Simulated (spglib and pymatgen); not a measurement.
```cif
data_Mn2O8Sr4
_chemical_formula_sum 'Sr4 Mn2 O8'
_space_group_name_H-M_alt 'I4/mmm'
_space_group_IT_number 139
_space_group_name_Hall '-I 4 2'
_cell_length_a 3.80336
_cell_length_b 3.80336
_cell_length_c 12.44941
_cell_angle_alpha 90.000
_cell_angle_beta 90.000
_cell_angle_gamma 90.000
loop_
_atom_site_label
_atom_site_type_symbol
_atom_site_symmetry_multiplicity
_atom_site_Wyckoff_symbol
_atom_site_fract_x
_atom_site_fract_y
_atom_site_fract_z
_atom_site_occupancy
Sr1 Sr 4 e 0.00000 0.00000 0.35610 1
Mn1 Mn 2 a 0.00000 0.00000 0.00000 1
O1 O 4 e 0.00000 0.00000 0.15509 1
O2 O 4 c 0.00000 0.50000 0.00000 1
```

Q: Describe the stacking of atomic layers parallel to (110) and the surface mesh of an ideal cut.

A: Surface mesh 5.379 Å × 6.781 Å, angle 113.4°, area 33.48 Å². The stacking repeats (up to a lateral shift) every 2.689 Å. Layers (atoms within 0.1 Å grouped), per mesh:

| layer | height (Å) | atoms | formal charge | gap to next (Å) |
|---|---|---|---|---|
| 1 | 0.00 | O2 | -4 | 1.34 |
| 2 | 1.34 | Mn O2 Sr2 | +4 | 1.34 |

With formal charges Sr +2, Mn +4, O -2: every repeat unit of whole layers carries a dipole, Tasker type III (polar); the ideal cut needs charge compensation.

Structure: Materials Project mp-18978, relaxed with DFT. Worked out with spglib and pymatgen to 0.01 Å.
